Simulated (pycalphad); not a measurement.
All values are pycalphad results on the COST 507 light-alloy database (1999) (1 atm), not direct measurements. The database dates from 1999; later assessments differ in places, in temperatures and in the compounds included. Phase fractions are per mole of atoms.

Give the equilibrium state of Zn-4.037Al (wt.%) at 450 K.

HCP_ZN, fraction 0.907, with 0.19 Al wt.%; FCC_A1, fraction 0.093, with 89.6 Al wt.%.

FCC_A1 is fcc; HCP_ZN is hcp (Zn).
